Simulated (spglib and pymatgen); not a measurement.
## Tl₂PdSe₂: a form to analyse

```yaml
crystal:
  lattice:
    - [6.15641, 0.00000, 0.00000]
    - [0.00000, 11.47439, 0.00000]
    - [0.00000, 0.00000, 3.70698]
  atoms:
    - { symbol: Tl, position: [0.61146, 0.15302, 0.00000] }
    - { symbol: Tl, position: [0.38854, 0.84698, 0.00000] }
    - { symbol: Tl, position: [0.11146, 0.34698, 0.00000] }
    - { symbol: Tl, position: [0.88854, 0.65302, 0.00000] }
    - { symbol: Pd, position: [0.00000, 0.00000, 0.00000] }
    - { symbol: Pd, position: [0.50000, 0.50000, 0.00000] }
    - { symbol: Se, position: [0.67776, 0.38962, 0.50000] }
    - { symbol: Se, position: [0.32224, 0.61038, 0.50000] }
    - { symbol: Se, position: [0.17776, 0.11038, 0.50000] }
    - { symbol: Se, position: [0.82224, 0.88962, 0.50000] }
```

Q: Give it as an XYZ file.

A: 
```xyz
10
Lattice="6.1564 0.0000 0.0000 0.0000 11.4744 0.0000 0.0000 0.0000 3.7070" Properties=species:S:1:pos:R:3 pbc="T T T"
Tl     3.7644     1.7558     0.0000
Tl     2.3920     9.7186     0.0000
Tl     0.6862     3.9814     0.0000
Tl     5.4702     7.4930     0.0000
Pd     0.0000     0.0000     0.0000
Pd     3.0782     5.7372     0.0000
Se     4.1726     4.4707     1.8535
Se     1.9838     7.0037     1.8535
Se     1.0944     1.2665     1.8535
Se     5.0620    10.2078     1.8535
```

Coordinates from mp-28954 of the Materials Project (computed, not measured). Analysis: spglib and pymatgen, 0.01 Å.
